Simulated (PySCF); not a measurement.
Gas-phase reaction: 3 GeHCl3 → GeHCl + 2 GeCl4 + 2 H

Energies from PySCF, thermal terms from the rigid-rotor harmonic-oscillator model, ideal gas at 1 bar. † marks an energy on the PBE0/def2-TZVP geometry and frequencies. CCSD(T) freezes the core. Open shells (unrestricted): H (multiplicity 2); the rest are closed-shell singlets. B3LYP is the form with VWN-RPA correlation. Ge: all electrons, no relativistic terms. GeHCl: computed as isolated molecules; such fragments, hydroxides, amides, oligomers or adducts are transient or little studied in the gas. CCSD(T) isn't extrapolated to the basis-set limit.

r2SCAN/def2-TZVP† gives ΔH°(298 K) = 571 kJ.

Problem. What do B3LYP/def2-TZVP†, CCSD(T)/def2-TZVPP†, HF/def2-TZVP† give?

Solution. B3LYP/def2-TZVP†: 557 kJ; CCSD(T)/def2-TZVPP†: 575 kJ; HF/def2-TZVP†: 478 kJ. For scale, ΔH°(298 K) is 571 kJ at this level, 561 kJ at ωB97M-V/def2-TZVP†, and runs from 473 to 611 kJ over the 20 levels computed.
